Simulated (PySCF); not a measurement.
Vertical excitations of a molecule C2H11FSi3 from TDA-ωB97X/def2-SVPD run with PySCF, as energy in eV (oscillator strength): 7.23 (0.017), 7.90 (0.091), 8.09 (0.004), 8.36 (0.042), 8.46 (0.095), 8.60 (0.006). Lowest triplet (TDA): 6.62 eV. Geometry: B3LYP-D3(BJ)/def2-SVP. The values are those of a single conformer.

Question: Which molecule gave these data?
(A) F[C@@H]([SiH3])[SiH2]C[SiH3]
(B) CC[Si@H](F)[SiH2][SiH3]
(C) F[SiH](C[SiH3])C[SiH3]
(D) C[SiH2][Si@H](F)C[SiH3]

Answer: A, F[C@@H]([SiH3])[SiH2]C[SiH3]
